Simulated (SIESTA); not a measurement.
## Do energy and pressure agree? Two volumes of BaF2 (I4mm, 3 atoms in the cell)

```yaml
crystal:
  lattice:
    - [0.00000, 3.09070, 3.09070]
    - [3.09070, 0.00000, 3.09070]
    - [3.09070, 3.09070, 0.00000]
  atoms:
    - { symbol: Ba, position: [0.00809, 0.00809, 0.99191] }
    - { symbol: F, position: [0.25000, 0.25000, 0.25000] }
    - { symbol: F, position: [0.75000, 0.75000, 0.75000] }
```

Computed with SIESTA 5.4.2 with GGA PBE, numerical atomic orbitals DZP, PseudoDojo PBE standard norm-conserving potentials (rewritten from UPF to PSML).

Settings: XC.functional = GGA; XC.authors = PBE; potentials = PseudoDojo PBE standard; PAO.BasisSize = DZP; PAO.EnergyShift = 0.005 Ry; MeshCutoff = 960 Ry; kgrid.MonkhorstPack = 3 3 3; OccupationFunction = FD; ElectronicTemperature = 10 meV; MaxSCFIterations = 150. This cutoff ends a ladder whose last two steps agree within 1 meV/atom.

The second cell is the first with its lattice scaled by 0.98, at the same fractional positions.

The starting cell has typed, rounded lattice constants, without a prior relaxation at this level. Its lattice was rescaled by up to half a per cent. One atom was moved a little off its site on purpose. Values carry the incompleteness of an atom-centred basis.

| cell | volume (Å³/atom) | pressure (GPa) | F less the first cell's (meV/atom) |
|---|---|---|---|
| first | 19.6825 | 2.97 | 0.00 |
| second | 18.5250 | 7.59 | ? |

### Question
Estimate the energy of the second cell from the pressures, and the bulk modulus between the two volumes.

### Answer
With P = −dF/dV, the trapezoid gives ΔF ≈ −(P₁ + P₂)/2 · ΔV = −(5.280 GPa) · (-1.1575 Å³) = 38.15 meV/atom (1 eV/Å³ = 160.22 GPa). The modulus at fixed fractional positions is B = −ΔP/Δln V = 76 GPa, a mean over the interval; zero pressure lies outside it, so this is not the modulus at equilibrium. P(V) is curved, so the trapezoid lies high by about |ΔV|³·B·(1 + B′)/(12·V̄²) = 0.84 meV/atom for an assumed B′ = 4, which leaves 37.31 meV/atom. The runs gave 37.08 meV/atom, a miss of 0.23 meV/atom. Cases were kept where this miss is small, so the page shows the method and is no test of it.

Left out of this page: 11 runs of the series outside the window shown, repeating another row's setting, or not comparable.
